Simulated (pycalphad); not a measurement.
Effect of Cu content in Al-Cu

All values are pycalphad results on the COST 507 light-alloy database (1999) (1 atm), not direct measurements. The data set is of 1999 and partly superseded. Phase fractions are per mole of atoms.

```tsv
alloy	liquidus (°C)	first solid	solidus (°C)	phases at 617 °C
Al-62.12Cu (wt.%)	?	?	?	?
Al-79.06Cu (wt.%)	975	GAMMA_H	913	ALCU_DELTA 0.54, GAMMA_D83 0.46
Al-91.53Cu (wt.%)	1038	fcc	1036	fcc 1.00
```

Q: Fill in the missing entries.

A: 
- Al-62.12Cu (wt.%), liquidus (°C): 722
- Al-62.12Cu (wt.%), first solid: ALCU_EPSILON
- Al-62.12Cu (wt.%), solidus (°C): 596
- Al-62.12Cu (wt.%), phases at 617 °C: liquid 0.57, ALCU_ETA 0.43

Database names, with the compositions (at.%) that they take in these runs: ALCU_EPSILON: Cu 54-58 Al 42-46; ALCU_ETA: Cu 50 Al 49; GAMMA_D83: Cu 63-69 Al 31-37; ALCU_DELTA: Cu 60 Al 40.
